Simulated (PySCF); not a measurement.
C3H12BN, triplet, at the geometry of the source list (a higher spin typed on purpose: for a closed-shell molecule this is an excited state) (in this run its highest filled SCF level lies above zero, so its values depend strongly on the basis, on diffuse functions most of all). Base run: DF-M06L/def2-SV(P) (PySCF).

PySCF was given this input:
```python
from pyscf import gto, scf, dft

mol = gto.M(
    atom='''
B     0.737500    1.035200    0.984700
H     1.904500    0.924000    0.772200
H     0.323900    2.116300    0.702500
H     0.442900    0.709500    2.092200
C     0.283700    0.317000   -1.410400
N    -0.020000   -0.028100   -0.026800
C    -1.460800    0.040800    0.186400
C     0.448400   -1.380700    0.251000
H    -0.197100   -0.379600   -2.106700
H     1.360900    0.291300   -1.561500
H    -0.063100    1.327600   -1.615500
H    -1.685900   -0.213500    1.220000
H    -1.992900   -0.647400   -0.480300
H    -1.805100    1.056800    0.004800
H    -0.046100   -2.111900   -0.398600
H     1.523900   -1.430000    0.094900
H     0.245300   -1.627300    1.291100
''',
    basis='def2-sv(p)',
    charge=0,
    spin=2,
    verbose=4,
)

mf = dft.UKS(mol)
mf.xc = 'm06l'
mf = mf.density_fit(auxbasis='def2-universal-jkfit')
mf.kernel()
mf.analyze()
```

The base run was repeated with changes; each row names its change, and settings that it needs were set with it.

| change | ΔE vs base (mEh) | grid points | electrons on the grid | outcome |
|---|---|---|---|---|
| base | 0.000 | 188000 | 41.99989 | converged |
| grids.prune = off | 0.014 | 294456 | 41.99991 | converged |
| grids.radi_method = mura_knowles | 0.029 | 180048 | 41.99990 | converged |
| grids.level = 0 | 28.858 | 12848 | 41.97486 | another SCF solution |
| grids.level = 5 | -0.031 | 496688 | 42.00000 | converged |
| grids.radi_method = delley | 0.013 | 203912 | 41.99990 | converged |
| grids.becke_scheme = stratmann | 0.026 | 188000 | 41.99990 | converged |
| grids.level = 1 | 0.207 | 55504 | 41.99965 | converged |
| grids.level = 2 | 0.007 | 120288 | 41.99994 | converged |
| grids.atom_grid = (150, 974) | - | - | - | cut at the time limit |
| grids.atom_grid = (30, 110) | 0.819 | 41904 | 42.00031 | converged |

A guess, shift, damping, solver or small numerical setting can't move a converged solution much, so rows marked as another SCF solution ended in a different state.

Open shells are given as the SCF converged; they aren't shown to be the lowest states, and a large step between rows can be another state.
